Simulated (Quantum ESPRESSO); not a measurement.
## Quantum ESPRESSO run on TiB2 (P6/mmm, 3 atoms in the cell): self-consistent single point

Level of theory: PBE, SSSP 1.1.2 efficiency (PBE) pseudopotentials (plane waves; Quantum ESPRESSO 7.5).

Input:

```fortran
&CONTROL
   calculation = 'scf'
   prefix = 'TiB2'
   outdir = './tmp'
   pseudo_dir = './'
   tprnfor = .true.
   tstress = .true.
/
&SYSTEM
   ibrav = 4
   A = 2.95118970
   C = 3.14901900
   nat = 3
   ntyp = 2
   ecutwfc = 50
   ecutrho = 400
   occupations = 'smearing'
   smearing = 'methfessel-paxton'
   degauss = 0.0073499
/
&ELECTRONS
   conv_thr = 1.0d-10
/
ATOMIC_SPECIES
Ti    47.8670  ti_pbe_v1.4.uspp.F.UPF
B     10.8100  b_pbe_v1.4.uspp.F.UPF
ATOMIC_POSITIONS {crystal}
Ti    0.00000000    0.00000000    0.00000000
B     0.33333333    0.66666667    0.50000000
B     0.66666667    0.33333333    0.50000000
K_POINTS {automatic}
10 10 8  0 0 0
```

Output (repeated stretches shortened):

```
     G-vector sticks info
     --------------------
     sticks:   dense  smooth     PW     G-vecs:    dense   smooth      PW
     Sum         847     433    139                21619     7731    1353

     bravais-lattice index     =            4
     lattice parameter (alat)  =       5.5769  a.u.
     unit-cell volume          =     160.2864 (a.u.)^3
     number of atoms/cell      =            3
     number of atomic types    =            2
     number of electrons       =        18.00
     number of Kohn-Sham states=           13
     kinetic-energy cutoff     =      50.0000  Ry
     charge density cutoff     =     400.0000  Ry
     scf convergence threshold =      1.0E-10
     mixing beta               =       0.7000
     number of iterations used =            8  plain     mixing
     Exchange-correlation=  SLA  PW   PBX  PBC
                           (   1   4   3   4   0   0   0)

     crystal axes: (cart. coord. in units of alat)
               a(1) = (   1.000000   0.000000   0.000000 )
               a(2) = (  -0.500000   0.866025   0.000000 )
               a(3) = (   0.000000   0.000000   1.067034 )

     reciprocal axes: (cart. coord. in units 2 pi/alat)
               b(1) = (  1.000000  0.577350 -0.000000 )
               b(2) = (  0.000000  1.154701  0.000000 )
               b(3) = (  0.000000 -0.000000  0.937177 )

     ./ti_pbe_v1.4.uspp.F.UPF
     Pseudo is Ultrasoft + core correction, Zval = 12.0
     Using radial grid of  851 points,  6 beta functions with:
     Q(r) pseudized with  6 coefficients,  rinner =    1.000   1.000   1.000
                                                       1.000   1.000

     ./b_pbe_v1.4.uspp.F.UPF
     Pseudo is Ultrasoft + core correction, Zval =  3.0
     Using radial grid of  781 points,  4 beta functions with:
     Q(r) pseudized with  8 coefficients,  rinner =    1.100   1.100   1.100

     atomic species   valence    mass     pseudopotential
     Ti               12.00    47.86700     Ti( 1.00)
     B                 3.00    10.81000     B ( 1.00)

     24 Sym. Ops., with inversion, found

   Cartesian axes

     site n.     atom                  positions (alat units)
         1        Ti     tau(   1) = (   0.0000000   0.0000000   0.0000000  )
         2        B      tau(   2) = (  -0.0000000   0.5773503   0.5335169  )
         3        B      tau(   3) = (   0.5000000   0.2886751   0.5335169  )

     number of k points=    70  Methfessel-Paxton smearing, width (Ry)=  0.0073
                       cart. coord. in units 2pi/alat
        k(    1) = (   0.0000000   0.0000000   0.0000000), wk =   0.0025000
        k(    2) = (   0.0000000   0.0000000   0.1171472), wk =   0.0050000
        k(    3) = (   0.0000000   0.0000000   0.2342944), wk =   0.0050000
   [... 67 lines left out ...]

     Dense  grid:    21619 G-vectors     FFT dimensions: (  36,  36,  40)

     Smooth grid:     7731 G-vectors     FFT dimensions: (  25,  25,  27)

     Initial potential from superposition of free atoms

     starting charge      16.9994, renormalised to      18.0000

     negative rho (up, down):  7.973E-04 0.000E+00

     Self-consistent Calculation

     iteration #  1     ecut=    50.00 Ry     beta= 0.70
     Davidson diagonalization with overlap
     ethr =  1.00E-02,  avg # of iterations =  2.6

     negative rho (up, down):  1.657E-03 0.000E+00

     total energy              =    -131.86403076 Ry
     estimated scf accuracy    <       0.74745715 Ry

     iteration #  2     ecut=    50.00 Ry     beta= 0.70
     Davidson diagonalization with overlap
     ethr =  4.15E-03,  avg # of iterations =  4.0

     negative rho (up, down):  5.574E-04 0.000E+00

     total energy              =    -131.59500484 Ry
     estimated scf accuracy    <       3.13906472 Ry

     iteration #  3     ecut=    50.00 Ry     beta= 0.70
     Davidson diagonalization with overlap
     ethr =  4.15E-03,  avg # of iterations =  3.7

     negative rho (up, down):  5.613E-04 0.000E+00

     total energy              =    -132.25966821 Ry
     estimated scf accuracy    <       0.05945479 Ry

   [... 8 blocks of this kind left out ...]

     iteration # 12     ecut=    50.00 Ry     beta= 0.70
     Davidson diagonalization with overlap
     ethr =  1.76E-11,  avg # of iterations =  3.7

     negative rho (up, down):  5.785E-04 0.000E+00

     total energy              =    -132.26218221 Ry
     estimated scf accuracy    <          1.2E-10 Ry

     iteration # 13     ecut=    50.00 Ry     beta= 0.70
     Davidson diagonalization with overlap
     ethr =  6.56E-13,  avg # of iterations =  2.0

     negative rho (up, down):  5.785E-04 0.000E+00

     End of self-consistent calculation

          k = 0.0000 0.0000 0.0000 (   973 PWs)   bands (ev):

   -40.2982 -16.6672 -16.3076 -16.3076   2.5250  13.6789  13.6789  14.0839
    14.1420  18.5834  18.5834  20.4661  20.4661

          k = 0.0000 0.0000 0.1171 (   955 PWs)   bands (ev):

   -40.2952 -16.7076 -16.3044 -16.3044   2.7533  12.4418  13.8544  13.8544
    15.5969  18.0440  18.0440  20.0718  20.0718

   [... 68 blocks of this kind left out ...]

     the Fermi energy is    16.3843 ev

!    total energy              =    -132.26218221 Ry
     estimated scf accuracy    <          3.8E-12 Ry
     smearing contrib. (-TS)   =      -0.00007976 Ry
     internal energy E=F+TS    =    -132.26210245 Ry

     The total energy is F=E-TS. E is the sum of the following terms:
     one-electron contribution =     -25.83250871 Ry
     hartree contribution      =      23.27203511 Ry
     xc contribution           =     -24.41359145 Ry
     ewald contribution        =    -105.28803740 Ry

     convergence has been achieved in  13 iterations

     negative rho (up, down):  5.785E-04 0.000E+00

     Forces acting on atoms (cartesian axes, Ry/au):

     atom    1 type  1   force =     0.00000000    0.00000000    0.00000000
   [... zero for the other atoms too ...]

     Total force =     0.000000     Total SCF correction =     0.000000

     negative rho (up, down):  5.785E-04 0.000E+00
          total   stress  (Ry/bohr**3)                   (kbar)     P=      228.68
   0.00166654  -0.00000000   0.00000000          245.16       -0.00        0.00
  -0.00000000   0.00166654   0.00000000           -0.00      245.16        0.00
   0.00000000  -0.00000000   0.00133043            0.00       -0.00      195.71

   JOB DONE.
```

The run converged in 13 iterations.

The starting cell comes from a database of computed structures (which also holds hypothetical and non-ambient phases and stackings), without a prior relaxation at this level. Its lattice was rescaled by a random factor within 2.5 % of one. Spin polarisation is off. With a pressure of about 23 GPa the cell is away from its equilibrium volume at this level.

Cost on one core of a shared machine: roughly 30 s.
